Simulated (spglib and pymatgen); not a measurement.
# Pr2InGe2: one structure

Consider the following.

```
Pr2InGe2
1.0
    7.62596     0.00000     0.00000
    0.00000     7.62596     0.00000
    0.00000     0.00000     4.36732
Pr In Ge
4 2 4
Direct
  0.31928   0.81928   0.50000
  0.68072   0.18072   0.50000
  0.18072   0.31928   0.50000
  0.81928   0.68072   0.50000
  0.00000   0.00000   0.00000
  0.50000   0.50000   0.00000
  0.38376   0.11624   0.00000
  0.61624   0.88376   0.00000
  0.88376   0.38376   0.00000
  0.11624   0.61624   0.00000
```

### Question
Reduce this cell to its standard setting and name the space group.

### Answer
Tetragonal, point group 4/mmm, Pearson symbol tP10; the primitive cell holds 10 atoms. Sites, in one of the equivalent choices of origin:

Space group P4/mbm (No. 127); a = b = 7.6260 Å, c = 4.3673 Å, α = β = γ = 90.00°

```csv
atom,site,symmetry,x,y,z
Pr,4h,m.2m,0.1807,0.3193,0.5000
In,2a,4/m..,0.0000,0.0000,0.0000
Ge,4g,m.2m,0.3838,0.1162,0.0000
```

Structure: Materials Project mp-20715, relaxed with DFT. (spglib and pymatgen; tolerance 0.01 Å.)
